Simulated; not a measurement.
# Lattice dynamics of LiZrN (built on the sites of a database entry of NaSnN)

How does LiZrN (built on the sites of a database entry of NaSnN) vibrate, and is this structure a minimum?

Calculated with an electronic-structure code; DFT PBEsol, scalar-relativistic, plane waves, PAW.

The structure was built from a prototype and need not be the compound's stable phase.

### 1. Starting point

Symmetry: P6_3mc, No. 186, hexagonal system. The conventional cell has a = 3.353 Å, b = 3.353 Å, c = 10.966 Å, α = 90.00°, β = 90.00°, γ = 120.00°. Nearest to Li lie 3 N at 2.53 Å. Nearest to Zr lie 3 N at 2.21 Å. N has 3 Zr at 2.21 Å and 3 Li at 2.53 Å nearest. Farther neighbours and most contacts between anions are not listed.

Coordinates:

```cif
data_structure
_symmetry_space_group_name_H-M 'P 1'
_symmetry_Int_Tables_number 1
_cell_length_a 3.3533
_cell_length_b 3.3533
_cell_length_c 10.9662
_cell_angle_alpha 90.000
_cell_angle_beta 90.000
_cell_angle_gamma 120.000
_cell_volume 106.79
loop_
_atom_site_label
_atom_site_type_symbol
_atom_site_fract_x
_atom_site_fract_y
_atom_site_fract_z
_atom_site_occupancy
Li1 Li 0.33333 0.66667 0.24660 1
Li2 Li 0.66667 0.33333 0.74660 1
Zr3 Zr 0.00000 0.00000 0.00004 1
Zr4 Zr 0.00000 0.00000 0.50004 1
N5 N 0.66667 0.33333 0.09800 1
N6 N 0.33333 0.66667 0.59800 1
```

### 2. Rough relaxation

A rough relaxation comes first, because large forces or stress need no tight tolerances yet.

Input file input.yaml:

```yaml
crystal:
  lattice:
    - [3.35331, 0.0, 0.0]
    - [-1.67665, 2.90405, 0.0]
    - [0.0, 0.0, 10.96616]
  atoms:
    - { symbol: Li, position: [0.3333333333, 0.6666666667, 0.2466] }
    - { symbol: Li, position: [0.6666666667, 0.3333333333, 0.7466] }
    - { symbol: Zr, position: [0.0, 0.0, 4.0e-05] }
    - { symbol: Zr, position: [0.0, 0.0, 0.50004] }
    - { symbol: "N", position: [0.6666666667, 0.3333333333, 0.098] }
    - { symbol: "N", position: [0.3333333333, 0.6666666667, 0.598] }
kpoints:
  mp_grid: { grid: [9, 9, 2] }
hamiltonian:
  xc: pbesol
scf:
  occupations: { method: gaussian, width: 0.1 }
output:
  forces: true
  stress: true
  eigenvalues: true
relax:
  adjacent_minimum: "off"
  f_tol: 0.05
  max_steps: 80
  cell: { stress_tol: 0.5 }
```

Launch:

```sh
$ dft run input.yaml --threads 8 --pin off --max-ram 14336MiB --backend cpu --events-out ev --progress --plain --runs-dir out
```

Numbers of over 12 decimals in the logs are rounded to 6 here.

Log:

```text
The last accepted step is kept in <dir> (removed where the run ends without a failure and the disk answers)
Engine: dft, x86_64-unknown-linux-gnu
Pseudopotentials: kind: paw
Pseudopotential: Li, paw, valence charge 3, recommended cutoff 420 eV (normal), Li.paw
Pseudopotential: Zr, paw, valence charge 12, recommended cutoff 420 eV (normal), Zr.paw
[...]
- [-1.646132, 2.851189, 2.3343391075270702e-18]
    - [-1.5267769204041775e-17, 0, 10.340660]
  atoms:
    - { symbol: Li, position: [0.333333, 0.666667, 0.234803] }
    - { symbol: Li, position: [0.666667, 0.333333, 0.734803] }
    - { symbol: Zr, position: [8.183486720056025e-19, 0, 0.013564] }
    - { symbol: Zr, position: [8.183486720056071e-19, 0, 0.513564] }
    - { symbol: N, position: [0.666667, 0.333333, 0.096273] }
    - { symbol: N, position: [0.333333, 0.666667, 0.596273] }
[key lines of the parts left out:]
SCF converged after 6 iterations
Free energy (F): -9425.154646 eV
Fermi energy:    8.609301 eV
P = ⅓ Tr σ = -0.2976 GPa (-2.976 kbar)
```

Run time: 5.1 s. Hardware: 8 threads of Intel Xeon Platinum 8488C (Sapphire Rapids), shared host; peak memory 0.58 GiB; 32 s of CPU time.

The steps of the relaxation:

```
step  energy less that of the first step (eV)  largest force component (eV/Å)  pressure (GPa)  volume (Å³)
   1                                   0.0000                          3.0862          -12.09       106.79
   2                                  -0.9475                          0.5738           -0.14       101.20
   3                                  -0.9894                          0.2391            0.89        95.40
   4                                  -1.0129                          0.0160           -0.83        97.66
   5                                  -1.0159                          0.0461           -0.19        97.07
  6*                                  -1.0087                          0.0477           -0.30        97.07
```

Relaxation steps marked * repeat the geometry before them on a plane-wave basis chosen anew for their cell, so energy and pressure can jump there.

Forces are held to the 12 operations that the run works with; a distortion that breaks them can't arise in this run.

```
conventional cell, symmetrised  before   after  change
                         a (Å)   3.353   3.292  -1.8 %
                         b (Å)   3.353   3.292  -1.8 %
                         c (Å)  10.966  10.341  -5.7 %
              volume (Å³/atom)   17.80   16.18  -9.1 %
```

The atoms that moved most (Å, as changes of fractional coordinates times the final cell):

```
atom     dx     dy      dz  length
 Zr4  0.000  0.000   0.140   0.140
 Zr3  0.000  0.000   0.140   0.140
 Li2  0.000  0.000  -0.122   0.122
 Li1  0.000  0.000  -0.122   0.122
  N5  0.000  0.000  -0.018   0.018
  N6  0.000  0.000  -0.018   0.018
```

The relaxed structure:

```xyz
6
Lattice="3.2923 0.0000 0.0000 -1.6461 2.8512 0.0000 0.0000 0.0000 10.3407" Properties=species:S:1:pos:R:3 pbc="T T T"
Li    0.0000    1.9008    2.4280
Li    1.6461    0.9504    7.5984
Zr    0.0000    0.0000    0.1403
Zr    0.0000    0.0000    5.3106
N     1.6461    0.9504    0.9955
N     0.0000    1.9008    6.1659
```

A gap read on the k-mesh alone can miss the band edges.

Numbers from this step:

```yaml
pressure: -0.2976 GPa
volume_per_atom: 16.18 Å³
gap_on_the_k_mesh: 0.2814 eV
direct_gap_on_mesh: 0.3116 eV
```

In this step the volume went from 17.80 to 16.18 Å³/atom.

### 3. Bringing the structure to rest, smearing width 0.01 eV

Harmonic phonons are second derivatives at a point where the forces vanish, and they are wanted at zero stress, so atoms and cell are relaxed first.

Input file input.yaml:

```yaml
crystal:
  lattice:
    - [3.2922682327, -2.8342e-06, 0.0]
    - [-1.6461316619, 2.8511893427, 0.0]
    - [0.0, 0.0, 10.3406597135]
  atoms:
    - { symbol: Li, position: [0.3333333333, 0.6666666667, 0.2348032347] }
    - { symbol: Li, position: [0.6666666667, 0.3333333333, 0.7348032347] }
    - { symbol: Zr, position: [0.0, 0.0, 0.0135637829] }
    - { symbol: Zr, position: [0.0, 0.0, 0.5135637829] }
    - { symbol: "N", position: [0.6666666667, 0.3333333333, 0.0962729825] }
    - { symbol: "N", position: [0.3333333333, 0.6666666667, 0.5962729825] }
kpoints:
  mp_grid: { grid: [12, 12, 4] }
hamiltonian:
  xc: pbesol
scf:
  occupations: { method: gaussian, width: 0.01 }
output:
  forces: true
  stress: true
  eigenvalues: true
relax:
  adjacent_minimum: "off"
  f_tol: 0.005
  max_steps: 80
  cell: { stress_tol: 0.05 }
```

Log:

```text
[...]
Crystal: 6 atoms, lattice volume = 97.066 Å³
Basis set: ecut = 420 eV, 1919 PW (Γ), exchange–correlation on 48×48×144 points (8 copies of the dense FFT grid, shifted against one another)
Bands: 26, of which v1, the nominal top of the filled ones, is band 20 counted from 1 (19 counted from 0)
Symmetry: 12 space group operations
[...]
k-points: 57 of 576 (time reversal used)
[...]
- [-1.643636, 2.846867, 0]
    - [-1.8283388461780892e-18, -7.018436142486361e-19, 10.304830]
  atoms:
    - { symbol: Li, position: [0.333333, 0.666667, 0.234808] }
    - { symbol: Li, position: [0.666667, 0.333333, 0.734808386106] }
    - { symbol: Zr, position: [0, 0, 0.013169] }
    - { symbol: Zr, position: [0, 0, 0.513169] }
    - { symbol: N, position: [0.666667, 0.333333, 0.096663] }
    - { symbol: N, position: [0.333333, 0.666667, 0.596663] }
[key lines of the parts left out:]
SCF converged after 8 iterations
Free energy (F): -9425.157748 eV
Fermi energy:    8.640306 eV
P = ⅓ Tr σ = -0.0113 GPa (-0.113 kbar)
```

It took 12 s on 8 threads; peak memory 0.63 GiB; 81 s of CPU time.

Relaxation path:

```
step  energy less that of the first step (eV)  largest force component (eV/Å)  pressure (GPa)  volume (Å³)
   1                                   0.0000                          0.0220           -0.32        97.07
   2                                   0.0016                          0.1160            0.38        95.53
   3                                  -0.0013                          0.0126           -0.08        96.59
   4                                  -0.0016                          0.0087            0.02        96.44
   5                                  -0.0016                          0.0174           -0.07        96.46
   6                                  -0.0016                          0.0032            0.00        96.44
  7*                                  -0.0008                          0.0032           -0.01        96.44
```

Relaxation steps marked * repeat the geometry before them on a plane-wave basis chosen anew for their cell, so energy and pressure can jump there. Relaxation steps 2, 5 were tried and not accepted.

The run keeps the 12 symmetry operations that it works with, so distortions that break them were not tested.

```
conventional cell, symmetrised  before   after  change
                         a (Å)   3.292   3.287  -0.2 %
                         b (Å)   3.292   3.287  -0.2 %
                         c (Å)  10.341  10.305  -0.3 %
              volume (Å³/atom)   16.18   16.07  -0.6 %
```

Final coordinates:

```xyz
6
Lattice="3.2873 0.0000 0.0000 -1.6436 2.8469 0.0000 0.0000 0.0000 10.3048" Properties=species:S:1:pos:R:3 pbc="T T T"
Li    0.0000    1.8979    2.4197
Li    1.6436    0.9490    7.5721
Zr    0.0000    0.0000    0.1357
Zr    0.0000    0.0000    5.2881
N     1.6436    0.9490    0.9961
N     0.0000    1.8979    6.1485
```

Numbers from this step:

| Quantity | Value |
| --- | --- |
| pressure | -0.01131 GPa |
| volume per atom | 16.07 Å³ |
| gap on the k-mesh | 0.04895 eV |
| direct gap on mesh | 0.04895 eV |

In this step the volume went from 16.18 to 16.07 Å³/atom.

### 4. Relaxation, smearing width 0.1 eV

The relaxation is repeated from its end, on the mesh and smearing that suit the cell and gap now reached.

input.yaml, the sections that differ from step 3:

```yaml
crystal:
  lattice:
    - [3.2872776649, -2.8299e-06, 0.0]
    - [-1.6436363817, 2.8468673821, 0.0]
    - [0.0, 0.0, 10.3048298783]
  atoms:
    - { symbol: Li, position: [0.3333333333, 0.6666666667, 0.2348083861] }
    - { symbol: Li, position: [0.6666666667, 0.3333333333, 0.7348083861] }
    - { symbol: Zr, position: [0.0, 0.0, 0.013168839] }
    - { symbol: Zr, position: [0.0, 0.0, 0.513168839] }
    - { symbol: "N", position: [0.6666666667, 0.3333333333, 0.096662775] }
    - { symbol: "N", position: [0.3333333333, 0.6666666667, 0.596662775] }
scf:
  occupations: { method: gaussian, width: 0.1 }
# kpoints, hamiltonian, output, relax: as in step 3
```

Log:

```text
[...]
Crystal: 6 atoms, lattice volume = 96.437 Å³
Basis set: ecut = 420 eV, 1919 PW (Γ), exchange–correlation on 48×48×144 points (8 copies of the dense FFT grid, shifted against one another)
Bands: 26, of which v1, the nominal top of the filled ones, is band 20 counted from 1 (19 counted from 0)
Symmetry: 12 space group operations
[...]
k-points: 57 of 576 (time reversal used)
[...]
cell:  # Å, volume = 96.3592 Å³
    - [3.287086, -2.829726018554312e-6, 0]
    - [-1.643540, 2.846701, 0]
    - [0, 0, 10.297706]
  atoms:
    - { symbol: Li, position: [0.333333, 0.666667, 0.234609] }
    - { symbol: Li, position: [0.666667, 0.333333, 0.734609] }
    - { symbol: Zr, position: [0, 0, 0.013212] }
    - { symbol: Zr, position: [0, 0, 0.513212] }
    - { symbol: N, position: [0.666667, 0.333333, 0.096819] }
    - { symbol: N, position: [0.333333, 0.666667, 0.596819] }
[key lines of the parts left out:]
SCF converged after 4 iterations
Free energy (F): -9425.159420 eV
Fermi energy:    8.641453 eV
P = ⅓ Tr σ = 0.0063 GPa (0.063 kbar)
```

Run time: 8 s. Hardware: 8 threads; peak memory 0.63 GiB.

Little changed from the start: no atom moved by 0.005 Å and no cell edge by 0.1 %.

Numbers from this step:

| Quantity | Value |
| --- | --- |
| pressure | 0.006336 GPa |
| volume per atom | 16.06 Å³ |
| gap on the k-mesh | 0.04910 eV |
| direct gap on mesh | 0.04910 eV |

In this step the volume went from 16.07 to 16.06 Å³/atom.

### 5. Tight relaxation

Phonons need a cell at rest on their own settings, so the relaxation is repeated with tight tolerances on forces and stress on the k mesh and occupations of the first response run.

input.yaml, the sections that differ from step 4:

```yaml
crystal:
  lattice:
    - [3.2870858181, -2.8297e-06, 0.0]
    - [-1.6435404584, 2.8467012378, 0.0]
    - [0.0, 0.0, 10.2977056616]
  atoms:
    - { symbol: Li, position: [0.3333333333, 0.6666666667, 0.2346093766] }
    - { symbol: Li, position: [0.6666666667, 0.3333333333, 0.7346093766] }
    - { symbol: Zr, position: [0.0, 0.0, 0.013212063] }
    - { symbol: Zr, position: [0.0, 0.0, 0.513212063] }
    - { symbol: "N", position: [0.6666666667, 0.3333333333, 0.0968185605] }
    - { symbol: "N", position: [0.3333333333, 0.6666666667, 0.5968185605] }
relax:
  adjacent_minimum: "off"
  f_tol: 0.001
  max_steps: 60
  cell: { stress_tol: 0.01 }
# kpoints, hamiltonian, scf, output: as in step 4
```

Log:

```text
[...]
Crystal: 6 atoms, lattice volume = 96.359 Å³
Basis set: ecut = 420 eV, 1919 PW (Γ), exchange–correlation on 48×48×144 points (8 copies of the dense FFT grid, shifted against one another)
Bands: 26, of which v1, the nominal top of the filled ones, is band 20 counted from 1 (19 counted from 0)
Symmetry: 12 space group operations
[...]
k-points: 57 of 576 (time reversal used)
[...]
cell:  # Å, volume = 96.3546 Å³
    - [3.286798, -2.8294852764925295e-6, 0]
    - [-1.643396, 2.846452, 0]
    - [0, 0, 10.299024]
  atoms:
    - { symbol: Li, position: [0.333333, 0.666667, 0.234547] }
    - { symbol: Li, position: [0.666667, 0.333333, 0.734547] }
    - { symbol: Zr, position: [0, 0, 0.013212] }
    - { symbol: Zr, position: [0, 0, 0.513212] }
    - { symbol: N, position: [0.666667, 0.333333, 0.096882] }
    - { symbol: N, position: [0.333333, 0.666667, 0.596882] }
[key lines of the parts left out:]
SCF converged after 5 iterations
Free energy (F): -9425.159408 eV
Fermi energy:    8.641301 eV
P = ⅓ Tr σ = 0.0001 GPa (0.001 kbar)
```

Wall time 7.5 s (8 threads); peak memory 0.62 GiB; 52 s of CPU time.

Little changed from the start: no atom moved by 0.005 Å and no cell edge by 0.1 %.

This step gave:

```yaml
pressure: 7.40e-5 GPa
gap_on_the_k_mesh: 0.04827 eV
direct_gap_on_mesh: 0.04827 eV
```

The largest force component left is 0.73 meV/Å and the pressure is 0.000 GPa, within the tolerances set. The cell now holds 16.06 Å³/atom.

### 6. Zone-centre response

The zone centre comes first: it holds the modes that light can see, as far as symmetry allows. No field response is asked, and the gap on the mesh is small against the smearing.

Input file input.yaml:

```yaml
crystal:
  lattice:
    - [3.2867975487, -2.8295e-06, 0.0]
    - [-1.643396324, 2.846451589, 0.0]
    - [0.0, 0.0, 10.2990244531]
  atoms:
    - { symbol: Li, position: [0.3333333333, 0.6666666667, 0.2345467228] }
    - { symbol: Li, position: [0.6666666667, 0.3333333333, 0.7345467228] }
    - { symbol: Zr, position: [0.0, 0.0, 0.013211566] }
    - { symbol: Zr, position: [0.0, 0.0, 0.513211566] }
    - { symbol: "N", position: [0.6666666667, 0.3333333333, 0.0968817113] }
    - { symbol: "N", position: [0.3333333333, 0.6666666667, 0.5968817113] }
kpoints:
  mp_grid: { grid: [12, 12, 4] }
hamiltonian:
  xc: pbesol
scf:
  occupations: { method: gaussian, width: 0.1 }
output:
  eigenvalues: true
phonons:
  method: dfpt
```

Log:

```text
[...]
Crystal: 6 atoms, lattice volume = 96.355 Å³
Basis set: ecut = 420 eV, 1919 PW (Γ), exchange–correlation on 48×48×144 points (8 copies of the dense FFT grid, shifted against one another)
Bands: 26, of which v1, the nominal top of the filled ones, is band 20 counted from 1 (19 counted from 0)
Symmetry: 12 space group operations
k-points: 164 of 576 (irreducible under 2 space group operations, time reversal used)
[...]
SCF iter   1: F=—  HF=-9425.243956 eV  |F-HF|=—  |Δ(HF+E_count)|=         —  Δρ=1.84e-2  dr2=4.36e-1  ethr=1.77e-3  ⟨swp⟩=5.5  Hψ=18632  notcnv=0
[...]
SCF iter  10: F=-9425.159408 eV  HF=-9425.159408 eV  |F-HF|=5.46e-12  |Δ(HF+E_count)|=  5.46e-12  Δρ=6.17e-8  dr2=5.59e-12  ethr=1.00e-12  ⟨swp⟩=9.1  Hψ=18672  notcnv=0
SCF 1 converged in 10 iterations: F = -9425.159408 eV  dr2 = 5.59e-12
[...]
DFPT response loops at Γ: preconditioner auto → Kerker (q_TF=auto, 2.356 Å⁻¹) (partly filled bands, converged f_vac=0.000); β = 1.00, the filter's whole step (`scf.mixing.beta` (0.50) is not read by the response loops under this deck's `scf.mixing.preconditioner`; to damp them name `kerker` or `kerker_dos`, under which they read `scf.mixing.beta`, and type it under 1.00, their step now; both keys bind the ground state too); Broyden in place of MSR1
SCF converged after 10 iterations
Free energy (F): -9425.159408 eV
[...]
Internal energy: -9425.156619 eV  (E = F + TS)
E sigma→0 (E₀):  -9425.158014 eV
Entropy (-TS):   -0.002789 eV (-0.465 meV/atom)
Fermi energy:    8.641301 eV
[...]
--- Band table (eV; the first three rows and the last of 164) ---
  k-point 0: bands = [... 16 lower, 3.9962, 3.9962, 6.3570, 7.1335, 10.6101, 10.6101, 10.6770, 10.6770, ... 2 higher]
  k-point 1: bands = [... 16 lower, 3.9948, 3.9948, 6.4570, 7.0001, 10.6198, 10.6198, 10.6671, 10.6671, ... 2 higher]
  k-point 2: bands = [... 16 lower, 3.9915, 3.9915, 6.7128, 6.7128, 10.6433, 10.6433, 10.6433, 10.6433, ... 2 higher]
  k-point 163: bands = [... 16 lower, 4.8197, 4.8197, 8.2612, 8.2612, 8.9853, 8.9853, 10.1641, 10.1641, ... 2 higher]
--- Phonons (Γ-DFPT): 6 representative perturbations + reference, on 164 of 576 k-points (Σ response iterations 19) ---
  k mesh reduced under 2 symmetry operations, with k and −k counted as one. Each operation leaves every solved perturbation unchanged. A smaller set is not used because it would not reduce the number of displacements times k-points to solve
  ASR residual: 2.836e-5 → 0.000e0 eV/Å²; symmetrization residual: 1.378e-4 eV/Å²
  ASR residual per site (eV/Å²): 1.32e-5 1.32e-5 2.84e-5 2.84e-5 1.54e-5 1.54e-5
  Γ frequencies (cm⁻¹): 0.00 0.00 0.00 32.06 32.06 95.35 190.49 190.49 195.04 195.04 330.77 335.89 468.30 468.30 471.82 475.50 485.02 485.02
  non-analytic LO–TO correction: not included (Born effective charges unavailable; polar crystals: no LO–TO splitting at Γ)
```

Run time: 31 s. Hardware: 8 threads; peak memory 1.8 GiB.

Numbers from this step:

* gap on the k-mesh: 0.04828 eV
* sum-rule residual before enforcement: 2.84e-5 eV/Å²
* point group: 6mm
* highest optical mode at the zone centre (no LO-TO term): 485.0 cm⁻¹
* lowest optical zone-centre mode: 32.06 cm⁻¹

Without the LO-TO term. Patterns of degenerate modes are one choice out of their space. The modes at Γ (shares of kinetic energy by element, %):

```
mode  frequency (cm⁻¹)  symmetry  Li %  Zr %  N %
   1               0.0  acoustic     6    81   12
   2               0.0  acoustic     6    81   12
   3               0.0  acoustic     6    81   12
   4              32.1        E2     3    83   13
   5              32.1        E2     3    83   13
   6              95.3        B1     1    86   12
   7             190.5        E2    96     4    0
   8             190.5        E2    96     4    0
   9             195.0        E1    94     6    0
  10             195.0        E1    94     6    0
  11             330.8        B1    91     0    9
  12             335.9        A1    89     2    9
  13             468.3        E2     0    13   87
  14             468.3        E2     0    13   87
  15             471.8        B1     8    14   78
  16             475.5        A1     5    17   78
  17             485.0        E1     0    13   87
  18             485.0        E1     0    13   87
```

Displacements in mode 4 (32.1 cm⁻¹), the largest set to 1:
```
Li1  0.73  0.64  0.00
Li2 -0.73 -0.64  0.00
Zr3  0.98  0.86  0.00
Zr4 -0.98 -0.86  0.00
N5   1.00  0.88  0.00
N6  -1.00 -0.88  0.00
```

Displacements in mode 11 (330.8 cm⁻¹), the largest set to 1:
```
Li1  0.00  0.00  1.00
Li2  0.00  0.00 -1.00
Zr3  0.00  0.00  0.00
Zr4  0.00  0.00  0.00
N5   0.00  0.00 -0.23
N6   0.00  0.00  0.23
```

Before it was imposed, the acoustic sum rule was missed by 2.8e-5 eV/Å². Small misses are needed for a sound result but don't prove that mesh and cutoff are converged. The lowest optical mode is real, 32.1 cm⁻¹.

(Part 1 of 2 ends here.)

[Logs are printed without paths, hosts, clocks, repeated set-up lines and the standing remarks that a program may print on its own settings, such as how far it seeks lower states.]

[Hosts, paths, dates, database ids (printed as entryN), source tags and the programs' standing remarks are cut or masked in the printed files.]
